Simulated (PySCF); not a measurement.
Gas-phase reaction: HCN + 2 C2H5 ⇌ CH3NH2 + 2 C2H3 (vinyl)

Method: PySCF energies (xtb for GFN2) plus ideal-gas RRHO corrections (1 bar). † marks an energy on the PBE0/def2-TZVP geometry and frequencies; other levels use their own. Open shells (unrestricted): C2H5 (multiplicity 2), C2H3 (vinyl) (multiplicity 2); the rest are closed-shell singlets. GFN2 has no spin-polarisation term. B3LYP is the form with VWN-RPA correlation.

| level | ΔH°(298 K), kJ |
|---|---|
| B3LYP/def2-TZVP† | ? |
| GFN2-xTB | ? |
| M06-2X/def2-TZVP† | 199 |
| PBE/def2-TZVP† | 192 |
| PBE0/def2-SVP† | ? |
| ωB97X-V/def2-TZVP† | 208 |

**Question.** What belongs in the gaps?

**Answer.** 
- B3LYP/def2-TZVP†, ΔH°(298 K), kJ: 198
- GFN2-xTB, ΔH°(298 K), kJ: 163
- PBE0/def2-SVP†, ΔH°(298 K), kJ: 204
